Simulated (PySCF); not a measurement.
Gas-phase reaction: GaH₃ + HF ⇌ GaF + 2 H₂

Computed with PySCF (xtb for GFN2) and rigid-rotor harmonic-oscillator thermochemistry at 1 bar. † marks an energy on the PBE0/def2-TZVP geometry and frequencies; other levels use their own. CCSD(T) freezes the core. All species are closed-shell singlets. Ga: all electrons, no relativistic terms. GaH₃: computed as isolated molecules; such fragments, hydroxides, amides, oligomers or adducts are transient or little studied in the gas. CCSD(T) isn't extrapolated to the basis-set limit.

PBE/def2-TZVP† gives ΔH°(298 K) = -115 kJ.

Problem. What do GFN2-xTB, CCSD(T)/def2-TZVPP†, LDA/def2-TZVP† give?

Solution. GFN2-xTB: -269 kJ; CCSD(T)/def2-TZVPP†: -85 kJ; LDA/def2-TZVP†: -77 kJ. For scale, ΔH°(298 K) is -115 kJ at this level, -105 kJ at ωB97M-V/def2-TZVP†, and runs from -269 to -77 kJ over the 20 levels computed.
